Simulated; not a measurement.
# What Cs3SeBr (built on the sites of a database entry of K3BrO) distorts into

Wanted: the energy along a soft mode of Cs3SeBr (built on the sites of a database entry of K3BrO) and the structure at the end.

Method: DFT PBE, scalar-relativistic, plane waves, norm-conserving pseudopotentials.

The structure was built from a prototype and need not be the compound's stable phase.

## Step 1: Set-up

It takes space group Pm-3m (No. 221, cubic). The conventional cell has a = 6.877 Å, b = 6.877 Å, c = 6.877 Å, α = 90.00°, β = 90.00°, γ = 90.00°. Cs has 2 Se at 3.44 Å nearest. Nearest to Br lie 12 Cs at 4.86 Å. Nearest to Se lie 6 Cs at 3.44 Å. Farther neighbours and most contacts between anions are not listed.

## Step 2: The dispersion

The cell comes from relaxations at this level that are not shown. Stability and thermal properties need the whole zone. Linear response on a 2×2×2 q mesh gives force constants as far as a supercell of that size would, and the tensors from the zone-centre run are typed in so that the long-range dipole term is interpolated apart.

Contents of input.yaml:

```yaml
crystal:
  lattice:
    - [6.8766895431, 0.0, 0.0]
    - [0.0, 6.8766895431, 0.0]
    - [0.0, 0.0, 6.8766895431]
  atoms:
    - { symbol: Cs, position: [0.0, 0.0, 0.5] }
    - { symbol: Cs, position: [0.0, 0.5, 0.0] }
    - { symbol: Cs, position: [0.5, 0.0, 0.0] }
    - { symbol: Br, position: [0.5, 0.5, 0.5] }
    - { symbol: Se, position: [0.0, 0.0, 0.0] }
kpoints:
  mp_grid: { grid: [4, 4, 4] }
hamiltonian:
  xc: pbe
  pseudopotentials: { kind: nc }
scf:
  occupations: { method: fixed }
output:
  eigenvalues: true
phonons:
  method: dfpt
  qmesh: [2, 2, 2]
  temperatures: { t_max: 1000, t_step: 50 }
  qpath:
    path:
      - [[0.0, 0.0, 0.0], [0.0, 0.5, 0.0], [0.5, 0.5, 0.0], [0.0, 0.0, 0.0], [0.5, 0.5, 0.5], [0.0, 0.5, 0.0]]
      - [[0.5, 0.5, 0.5], [0.5, 0.5, 0.0]]
    npoints: 10
  non_analytic_term:
    high_frequency_dielectric_tensor: [[2.7093, 0.0, 0.0], [0.0, 2.7093, 0.0], [0.0, 0.0, 2.7093]]
    born_effective_charges:
      - { species: Cs, tensor: [[0.9568, 0.0, 0.0], [0.0, 0.9568, 0.0], [0.0, 0.0, 1.7225]] }
      - { species: Cs, tensor: [[0.9568, 0.0, 0.0], [0.0, 1.7225, 0.0], [0.0, 0.0, 0.9568]] }
      - { species: Cs, tensor: [[1.7225, 0.0, 0.0], [0.0, 0.9568, 0.0], [0.0, 0.0, 0.9568]] }
      - { species: Br, tensor: [[-1.3272, 0.0, 0.0], [0.0, -1.3272, 0.0], [0.0, 0.0, -1.3272]] }
      - { species: Se, tensor: [[-2.3088, 0.0, 0.0], [0.0, -2.3088, 0.0], [0.0, 0.0, -2.3088]] }
    source: "zone-centre run at this cell"
```

On the command line:

```bash
$ dft run input.yaml --threads 8 --pin off --max-ram 14336MiB --backend cpu --events-out ev --progress --plain --runs-dir out
```

Numbers of over 12 decimals in the logs are rounded to 6 here.

Output:

```text
Engine: dft, aarch64-unknown-linux-gnu
Pseudopotentials: kind: nc
Pseudopotential: Cs, nc, valence charge 9, recommended cutoff 680.284656 eV (normal), Cs.nc.paw
Pseudopotential: Br, nc, valence charge 7, recommended cutoff 625.861884 eV (normal), Br.nc.paw
Pseudopotential: Se, nc, valence charge 16, recommended cutoff 1170.089609 eV (normal), Se.nc.paw
Functional definition: PBE
  parameter kappa = 0.804
  parameter beta = 0.066725
  exchange = pbe_x(kappa = kappa, mu = beta*pi^2/3)
  correlation = pbe_c(beta = beta)
Crystal: 5 atoms, lattice volume = 325.191 Å³
Basis set: ecut = 1170.089609 eV, 29423 PW (Γ), exchange–correlation on 160×160×160 points (8 copies of the dense FFT grid, shifted against one another)
Bands: 30, of which v1, the nominal top of the filled ones, is band 25 counted from 1 (24 counted from 0)
Symmetry: 48 space group operations
k-points: 10 of 64
Non-local potential: Cs, projectors of the file, l = 0: 2, l = 1: 2, l = 2: 2, l = 3: 2
Non-local potential: Br, projectors of the file, l = 0: 2, l = 1: 2, l = 2: 2
Non-local potential: Se, projectors of the file, l = 0: 2, l = 1: 2, l = 2: 2
Initial density: superposition of atomic densities (chi_scale 0.1, normalization cell, long waves kept (reshape's long-wave potential 0.01 eV rms))
Initial wavefunctions: pseudopotential atomic-orbital guess
Functional: x = pbe(κ = 0.804, μ = 0.219515), c = pbe(β = 0.066725)
SCF iter   1: F=—  HF=-5747.598455 eV  |F-HF|=—  |Δ(HF+E_count)|=         —  Δρ=3.42e-2  dr2=7.05e0  ethr=3.10e-3  ⟨swp⟩=6.2  Hψ=1210  notcnv=0  defer=20
preconditioner: auto → Resta (q_TF=auto, 1.997 Å⁻¹)  ε∞=2.6  [insulator: Δε(μ)=0.880 eV  Ē_g=9.561 eV  n_scr=32 (ndim 8)  ℏωp=12.0 eV  f_vac=0.003  ε∞_Penn≈2.6]
SCF iter   2: F=—  HF=-5745.359187 eV  |F-HF|=—  |Δ(HF+E_count)|=    2.24e0  Δρ=1.08e-2  dr2=7.93e-1  ethr=3.10e-3  ⟨swp⟩=3.4  Hψ=733  notcnv=0  defer=16
SCF iter   3: F=—  HF=-5745.131427 eV  |F-HF|=—  |Δ(HF+E_count)|=   2.28e-1  Δρ=4.29e-3  dr2=2.11e-1  ethr=1.59e-3  ⟨swp⟩=3.3  Hψ=561  notcnv=0  defer=25
SCF iter   4: F=—  HF=-5745.111501 eV  |F-HF|=—  |Δ(HF+E_count)|=   1.99e-2  Δρ=1.83e-3  dr2=2.36e-2  ethr=4.21e-4  ⟨swp⟩=3.8  Hψ=573  notcnv=0  defer=24
SCF iter   5: F=—  HF=-5745.116478 eV  |F-HF|=—  |Δ(HF+E_count)|=   4.98e-3  Δρ=5.78e-4  dr2=1.80e-3  ethr=4.72e-5  ⟨swp⟩=3.3  Hψ=525  notcnv=0  defer=24
SCF iter   6: F=—  HF=-5745.119765 eV  |F-HF|=—  |Δ(HF+E_count)|=   3.29e-3  Δρ=1.02e-4  dr2=6.31e-5  ethr=3.61e-6  ⟨swp⟩=3.7  Hψ=507  notcnv=0  defer=24
SCF iter   7: F=—  HF=-5745.119971 eV  |F-HF|=—  |Δ(HF+E_count)|=   2.06e-4  Δρ=2.29e-5  dr2=4.41e-6  ethr=1.26e-7  ⟨swp⟩=2.3  Hψ=494  notcnv=0  defer=25
SCF iter   8: F=—  HF=-5745.119857 eV  |F-HF|=—  |Δ(HF+E_count)|=   1.14e-4  Δρ=4.76e-6  dr2=1.45e-7  ethr=8.81e-9  ⟨swp⟩=2.0  Hψ=481  notcnv=0  defer=24
SCF iter   9: F=—  HF=-5745.119857 eV  |F-HF|=—  |Δ(HF+E_count)|=   5.21e-7  Δρ=1.28e-6  dr2=1.04e-8  ethr=2.90e-10  ⟨swp⟩=2.2  Hψ=480  notcnv=0  defer=26
SCF iter  10: F=—  HF=-5745.119857 eV  |F-HF|=—  |Δ(HF+E_count)|=   1.40e-8  Δρ=2.34e-7  dr2=2.08e-10  ethr=2.08e-11  ⟨swp⟩=2.0  Hψ=481  notcnv=0  defer=26
SCF iter  11: F=—  HF=-5745.119857 eV  |F-HF|=—  |Δ(HF+E_count)|=  2.69e-10  Δρ=8.06e-8  dr2=4.28e-11  ethr=1.00e-12  ⟨swp⟩=2.9  Hψ=475  notcnv=0  defer=26
SCF iter  12: F=-5745.119857 eV  HF=-5745.119857 eV  |F-HF|=2.73e-12  |Δ(HF+E_count)|=  1.46e-11  Δρ=1.61e-8  dr2=8.76e-13  ethr=1.00e-12  ⟨swp⟩=21.2  Hψ=2700  notcnv=0
SCF 1 converged in 12 iterations: F = -5745.119857 eV  dr2 = 8.76e-13
NSCF: frozen V_eff on 10 k-points
NSCF: frozen V_eff on 27 k-points
DFPT response loops at q = (0, 0, 0) (fractional): preconditioner auto → none (the input reference at scf.mixing.eps_inf says where Resta's filter doesn't serve); β = 0.50; Broyden in place of MSR1
NSCF: frozen V_eff on 54 k-points
DFPT response loops at q = (0, 0, -0.5) (fractional): mixed as the last ones told, above
NSCF: frozen V_eff on 54 k-points
DFPT response loops at q = (0, -0.5, -0.5) (fractional): mixed as the last ones told, above
NSCF: frozen V_eff on 54 k-points
DFPT response loops at q = (-0.5, -0.5, -0.5) (fractional): mixed as the last ones told, above
SCF converged after 12 iterations
Free energy (F): -5745.119857 eV
Harris-Foulkes:  -5745.119857 eV  (|F-HF|=2.73e-12)
Internal energy: -5745.119857 eV  (E = F + TS)
E sigma→0 (E₀):  -5745.119857 eV
Fermi energy:    2.400270 eV
--- Per-component energies (eV) ---
  E_band       = -687.025205
  E_kinetic    = 2671.852177
  E_local      = -5718.752298  (includes V_loc(G=0)·N_el)
  E_nonlocal   = -902.728131
  E_hartree    = 2104.031765
  E_xc         = -1469.819742
  E_vxc        = -945.460499  (∫ρ·V_xc dr)
  E_ewald      = -2429.703628
  E_smearing   = -0.000000  (= −TS)
  E_closure    = -0.000000  (closes the sum)
  Σ components = -5745.119857   (vs F -5745.119857, Δ=0.00e0)
--- Band table (eV; the first three rows and the last of 10) ---
  k-point 0: bands = [... 21 lower, 0.4847, 2.4003, 2.4003, 2.4003, 3.5455, 5.0565, 5.0565, 5.4333, ... 1 higher]
  k-point 1: bands = [... 21 lower, 0.4763, 1.9147, 2.3532, 2.3532, 3.9383, 5.1437, 5.3512, 5.5376, ... 1 higher]
  k-point 2: bands = [... 21 lower, 0.4679, 1.5147, 2.3096, 2.3096, 4.6917, 4.8008, 5.6786, 5.8551, ... 1 higher]
  k-point 9: bands = [... 21 lower, 0.4559, 1.3456, 1.3456, 1.3456, 5.1891, 5.7050, 5.7050, 5.7050, ... 1 higher]
--- Phonons (Γ-DFPT): 4 representative perturbations + reference (Σ response iterations 9) ---
  ASR residual: 1.390e-4 → 0.000e0 eV/Å²; symmetrization residual: 5.746e-5 eV/Å²
  ASR residual per site (eV/Å²): 1.39e-4 1.39e-4 1.39e-4 5.23e-5 3.54e-5
  Γ frequencies (cm⁻¹): -37.50 -37.50 -37.50 -20.96 -20.96 -20.96 0.00 0.00 0.00 39.60 39.60 39.60 105.95 105.95 105.95
--- Phonons (arbitrary-q DFPT): 4 irreducible q on the 2×2×2 mesh ---
  q = [0.0000, 0.0000, 0.0000] (star 1, of the zone-centre solve; hermiticity 4.29e-5, symmetrization 2.16e-14): -37.50 -37.50 -37.50 -20.96 -20.96 -20.96 -0.00 0.00 0.00 39.60 39.60 39.60 105.95 105.95 105.95
  q = [0.0000, 0.0000, -0.5000] (star 3, 9 solved perturbations in 216 linear systems a pass and spin channel, the states on 27 of 64 k-point pairs; hermiticity 1.47e-5, symmetrization 4.07e-12, the responses' own estimated error 3.8e-4 eV/Å²): -33.42 -33.42 -18.73 -18.73 -17.52 16.31 16.31 24.12 27.32 33.31 33.31 87.74 106.48 106.48 109.57
  q = [0.0000, -0.5000, -0.5000] (star 3, 9 solved perturbations in 216 linear systems a pass and spin channel, the states on 27 of 64 k-point pairs; hermiticity 4.96e-5, symmetrization 6.68e-12, the responses' own estimated error 3.8e-4 eV/Å²): -35.76 -35.76 -28.68 -24.89 -15.24 -15.24 31.30 31.30 33.14 33.46 69.89 91.46 107.03 107.08 107.08
  q = [-0.5000, -0.5000, -0.5000] (star 1, 4 solved perturbations in 81 linear systems a pass and spin channel, the states on 27 of 64 k-point pairs; hermiticity 2.48e-6, symmetrization 3.20e-11, the responses' own estimated error 3.5e-4 eV/Å²): -37.10 -37.10 -37.10 -28.77 -28.77 -28.77 41.64 41.64 41.64 69.81 69.81 94.54 107.09 107.09 107.09
  sum rule: each row above includes the acoustic sum rule's correction from the zone centre's row sums; it moved no ω² by more than (0.53 cm⁻¹)²
  mesh force constants: q→R imaginary residual 4.54e-18; ASR residual 1.390e-4 → 0.000e0 eV/Å²; symmetrization residual 3.553e-15 eV/Å²
  interpolated dispersion: 63 rows × 15 modes
  density of states and harmonic sums: on the 10×10×10 q-mesh, interpolated from the force constants of a 2×2×2 supercell (with the dipole–dipole term of supplied tensors)
  largest difference from the sums on the solved wave vectors: F 1.50e-1 eV, S 1.91e-4 and C_V 4.10e-5 eV/K
  zero-point energy: 0.036871 eV/cell   skipped modes (ω ≤ 0): 313, of them read as no rigid motion or as one in doubt: 310 (5.521e0 modes/cell left out, lowest -37.50 cm⁻¹)   left out of the sums: 3.68e-1 of the cell's modes: C_V's classical limit lies that fraction below 3 k_B per atom; for a crystal, a wire or a layer, F and S can be off by more, and a phonons.interpolated_qmesh denser along its periods is the remedy for the sampling
```

Wall time 6.5 min (8 threads of Arm Neoverse V2, shared host); peak memory 5.3 GiB.

This step gave:

- gap on the k-mesh: 1.145 eV
- volume per atom: 65.04 Å³
- sum-rule residual before enforcement: 1.39e-4 eV/Å²
- lowest frequency on the path: -37.50 cm⁻¹
- point group: m-3m
- highest frequency on the path or at a solved wavevector: 128.2 cm⁻¹
- highest optical mode at the zone centre (no LO-TO term): 106.0 cm⁻¹
- lowest optical zone-centre mode: -37.5 cm⁻¹
- lowest mode on the q mesh (acoustic modes at Γ apart): -37.5 cm⁻¹

Frequencies (cm⁻¹) solved at each irreducible wavevector; negative means imaginary. Frequencies by wavevector, by row:

| q in reciprocal lattice units | star | mode 1 | mode 2 | mode 3 | mode 4 | mode 13 | mode 14 | mode 15 |
| --- | --- | --- | --- | --- | --- | --- | --- | --- |
| 0 0 0 | 1 | -37.5 | -37.5 | -37.5 | -21 | 106 | 106 | 106 |
| 0 0 -0.5 | 3 | -33.4 | -33.4 | -18.7 | -18.7 | 106.5 | 106.5 | 109.6 |
| 0 -0.5 -0.5 | 3 | -35.8 | -35.8 | -28.7 | -24.9 | 107 | 107.1 | 107.1 |
| -0.5 -0.5 -0.5 | 1 | -37.1 | -37.1 | -37.1 | -28.8 | 107.1 | 107.1 | 107.1 |

Interpolated from a 2×2×2 q mesh, with the LO-TO term (at Γ the limit along the path; where Γ stands inside the path, tables give the limit on arrival). The phonon branches at the labelled points (cm⁻¹):

| point | branch 1 | branch 2 | branch 3 | branch 4 | branch 12 | branch 13 | branch 14 | branch 15 |
| --- | --- | --- | --- | --- | --- | --- | --- | --- |
| Γ | -38 | -38 | -21 | -21 | 42 | 106 | 106 | 128 |
| halfway | -36 | -36 | -20 | -20 | 62 | 106 | 106 | 122 |
| X | -33 | -33 | -19 | -19 | 88 | 106 | 106 | 110 |
| halfway | -35 | -30 | -29 | -25 | 83 | 107 | 108 | 110 |
| M | -36 | -36 | -29 | -25 | 92 | 107 | 107 | 107 |
| halfway | -36 | -33 | -24 | -24 | 63 | 104 | 106 | 121 |
| Γ | -38 | -38 | -21 | -21 | 42 | 106 | 106 | 128 |
| halfway | -35 | -35 | -25 | -22 | 65 | 104 | 104 | 120 |
| R | -37 | -37 | -37 | -29 | 94 | 107 | 107 | 107 |
| halfway | -35 | -32 | -32 | -27 | 81 | 105 | 107 | 113 |
| X | -33 | -33 | -19 | -19 | 88 | 106 | 106 | 110 |
| jump to R | -37 | -37 | -37 | -29 | 94 | 107 | 107 | 107 |
| halfway | -36 | -36 | -32 | -29 | 88 | 107 | 107 | 109 |
| M | -36 | -36 | -29 | -25 | 92 | 107 | 107 | 107 |

Symmetry leaves 4 wavevectors to solve. The lowest mode among them, the acoustic zeros apart, lies at Γ and is imaginary, 37.5i cm⁻¹, so the energy falls along it.

## Step 3: The mode frozen in, largest atomic shift 0 Å

The mode followed lies at Γ with frequency 37.5i cm⁻¹ and is 3-fold degenerate, the softest among the wavevectors solved. At small amplitude the distorted cell has space group no. 160 by a symmetry search on the positions. The undistorted cell that holds it gives the zero of energy on the same k mesh.

input.yaml, the sections that differ from step 2:

```yaml
scf:
  occupations: { method: gaussian, width: 0.02 }
output:
  forces: true
  stress: true
  eigenvalues: true
# crystal, kpoints, hamiltonian: as in step 2
# phonons: removed
```

Output:

```text
[...]
Crystal: 5 atoms, lattice volume = 325.191 Å³
Basis set: ecut = 1170.089609 eV, 29423 PW (Γ), exchange–correlation on 160×160×160 points (8 copies of the dense FFT grid, shifted against one another)
Bands: 30, of which v1, the nominal top of the filled ones, is band 25 counted from 1 (24 counted from 0)
Symmetry: 48 space group operations
[...]
k-points: 10 of 64
[...]
P = ⅓ Tr σ = 0.0004 GPa (0.004 kbar)
--- Band table (eV; the first three rows and the last of 10) ---
  k-point 0: bands = [... 21 lower, 0.4848, 2.4002, 2.4002, 2.4002, 3.5455, 5.0564, 5.0564, 5.4333]
  k-point 1: bands = [... 21 lower, 0.4764, 1.9147, 2.3531, 2.3531, 3.9383, 5.1437, 5.3512, 5.5376]
  k-point 2: bands = [... 21 lower, 0.4680, 1.5147, 2.3095, 2.3095, 4.6917, 4.8007, 5.6786, 5.8550]
  k-point 9: bands = [... 21 lower, 0.4560, 1.3455, 1.3455, 1.3455, 5.1891, 5.7050, 5.7050, 5.7050]
[key lines of the parts left out:]
SCF converged after 9 iterations
Free energy (F): -5745.119857 eV
Fermi energy:    2.973047 eV
```

Run time: 3.6 s. Hardware: 8 threads; peak memory 2.6 GiB; 26 s of CPU time.

Numbers from this step:

* pressure: 3.84e-4 GPa
* energy from the undistorted cell: 0 meV/atom

At this level the gap is 1.15 eV on the k-mesh of the self-consistent run, which can miss the band edges.

## Step 4: The mode frozen in, largest atomic shift 0.6 Å

The atoms are moved along the unstable eigenvector, the largest shift by 0.6 Å, with the cell fixed.

input.yaml, the sections that differ from step 3:

```yaml
crystal:
  lattice:
    - [6.8766895431, 0.0, 0.0]
    - [0.0, 6.8766895431, 0.0]
    - [0.0, 0.0, 6.8766895431]
  atoms:
    - { symbol: Cs, position: [-0.01926531, 0.01926531, 0.4965757125] }
    - { symbol: Cs, position: [-0.01926531, 0.4965757125, 0.01926531] }
    - { symbol: Cs, position: [0.5034242875, 0.01926531, 0.01926531] }
    - { symbol: Br, position: [0.550374553, 0.449625447, 0.449625447] }
    - { symbol: Se, position: [0.0081130378, -0.0081130378, -0.0081130378] }
# kpoints, hamiltonian, scf, output: as in step 3
```

Output:

```text
[...]
Crystal: 5 atoms, lattice volume = 325.191 Å³
Basis set: ecut = 1170.089609 eV, 29423 PW (Γ), exchange–correlation on 160×160×160 points (8 copies of the dense FFT grid, shifted against one another)
Bands: 30, of which v1, the nominal top of the filled ones, is band 25 counted from 1 (24 counted from 0)
Symmetry: 6 space group operations
[...]
P = ⅓ Tr σ = 0.0033 GPa (0.033 kbar)
--- Band table (eV; the first three rows and the last of 13) ---
  k-point 0: bands = [... 21 lower, 0.3522, 2.3763, 2.4019, 2.4019, 3.5766, 5.1446, 5.1446, 5.5085]
  k-point 1: bands = [... 21 lower, 0.3486, 1.9318, 2.3586, 2.3590, 3.9653, 5.1791, 5.4198, 5.5826]
  k-point 2: bands = [... 21 lower, 0.3449, 1.5576, 2.3190, 2.3199, 4.7048, 4.8157, 5.7189, 5.8822]
  k-point 12: bands = [... 21 lower, 0.3363, 1.4015, 1.4015, 1.4274, 5.1696, 5.7329, 5.7329, 5.7847]
[key lines of the parts left out:]
SCF converged after 9 iterations
Free energy (F): -5745.222825 eV
Fermi energy:    2.989378 eV
```

It took 5.8 s on 8 threads; peak memory 2.2 GiB; 44 s of CPU time.

This step gave:

| Property | Result |
| --- | --- |
| pressure | 0.003278 GPa |
| gap on the k-mesh | 1.175 eV |
| energy from the undistorted cell | -20.59 meV/atom |

The energy, extrapolated to zero smearing, is -20.59 meV/atom against the undistorted cell.

The run ends at a pressure of 0.00 GPa, with forces up to 0.20 eV/Å.

## Step 5: Energy along the mode, all amplitudes (two of the runs are shown above)

An imaginary frequency means negative curvature, so the energy should fall and then rise again as anharmonic terms take over.

This step gave:

| Quantity | Value |
| --- | --- |
| depth at the lowest point sampled | 20.59 meV/atom |
| largest atomic shift at that point | 0.6 Å |

Energy from the parent against largest atomic shift:

| largest atomic shift (Å) | energy from the parent (meV/atom) |
| --- | --- |
| 0.000 | 0 |
| 0.040 | -0.1 |
| 0.080 | -0.401 |
| 0.140 | -1.23 |
| 0.220 | -3.01 |
| 0.320 | -6.28 |
| 0.450 | -12.1 |
| 0.600 | -20.6 |

Displacement at unit largest shift by atom:

| atom | x (Å) | y (Å) | z (Å) | size |
| --- | --- | --- | --- | --- |
| Cs1 | -0.221 | 0.221 | -0.039 | 0.315 |
| Cs2 | -0.221 | -0.039 | 0.221 | 0.315 |
| Cs3 | 0.039 | 0.221 | 0.221 | 0.315 |
| Br4 | 0.577 | -0.577 | -0.577 | 0.999 |
| Se5 | 0.093 | -0.093 | -0.093 | 0.161 |

The lowest of the steps tried is the last one, at 0.6 Å, 20.6 meV/atom below the parent; the bottom of the well need not coincide with a step.

(Continued in part 2 of 3.)

[Logs are printed without paths, hosts, clocks, repeated set-up lines and the standing remarks that a program may print on its own settings, such as how far it seeks lower states.]

[Hosts, paths, dates, database ids (printed as entryN), source tags and the programs' standing remarks are cut or masked in the printed files.]
